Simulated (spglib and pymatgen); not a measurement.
Space group I4/mmm (No. 139); a = b = 4.031 Å, c = 9.905 Å, α = β = γ = 90.00°

| atom | site | symmetry | x | y | z |
|---|---|---|---|---|---|
| Gd | 2a | 4/mmm | 0.0000 | 0.0000 | 0.0000 |
| Ni | 4d | -4m2 | 0.0000 | 0.5000 | 0.2500 |
| As | 4e | 4mm | 0.0000 | 0.0000 | 0.3694 |

**Question.** List all atoms of the conventional cell.

**Answer.** 10 atoms, in fractional coordinates:

```csv
atom,x,y,z
Gd,0.0000,0.0000,0.0000
Gd,0.5000,0.5000,0.5000
Ni,0.0000,0.5000,0.2500
Ni,0.0000,0.5000,0.7500
Ni,0.5000,0.0000,0.2500
Ni,0.5000,0.0000,0.7500
As,0.0000,0.0000,0.3694
As,0.0000,0.0000,0.6306
As,0.5000,0.5000,0.1306
As,0.5000,0.5000,0.8694
```

The structure is the DFT-relaxed one (GGA, GGA+U or r2SCAN) of Materials Project entry mp-582433. By spglib and pymatgen, symprec 0.01 Å.
